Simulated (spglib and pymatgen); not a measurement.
```
CELL_PARAMETERS angstrom
     -3.57496     3.57496     5.65358
      3.57496    -3.57496     5.65358
      3.57496     3.57496    -5.65358
ATOMIC_POSITIONS crystal
  Yb 0.82755 0.82755 0.00000
  Yb 0.17245 0.17245 0.00000
  Yb 0.75000 0.25000 0.50000
  Yb 0.25000 0.75000 0.50000
  Si 0.20838 0.20838 0.63322
  Si 0.79162 0.79162 0.36678
  Si 0.20838 0.57516 0.00000
  Si 0.79162 0.42484 0.00000
  Si 0.57516 0.57516 0.36678
  Si 0.42484 0.42484 0.63322
  Si 0.57516 0.20838 0.00000
  Si 0.42484 0.79162 0.00000
  Si 0.33424 0.00000 0.33424
  Si 0.66576 0.00000 0.66576
  Si 0.00000 0.66576 0.66576
  Si 0.00000 0.33424 0.33424
```

Convert this structure to an XYZ file.


```xyz
16
Lattice="-3.5750 3.5750 5.6536 3.5750 -3.5750 5.6536 3.5750 3.5750 -5.6536" Properties=species:S:1:pos:R:3 pbc="T T T"
Yb     0.0000     0.0000     9.3572
Yb     0.0000     0.0000     1.9499
Yb     0.0000     3.5750     2.8268
Yb     3.5750     0.0000     2.8268
Si     2.2637     2.2637    -1.2238
Si     1.3112     1.3112     6.8773
Si     1.3112    -1.3112     4.4298
Si    -1.3112     1.3112     6.8773
Si     1.3112     1.3112     4.4298
Si     2.2637     2.2637     1.2238
Si    -1.3112     1.3112     4.4298
Si     1.3112    -1.3112     6.8773
Si     0.0000     2.3898     0.0000
Si     0.0000     4.7601     0.0000
Si     4.7601     0.0000     0.0000
Si     2.3898     0.0000     0.0000
```

Coordinates from mp-1189414 of the Materials Project (computed, not measured). Analysis: spglib and pymatgen, 0.01 Å.
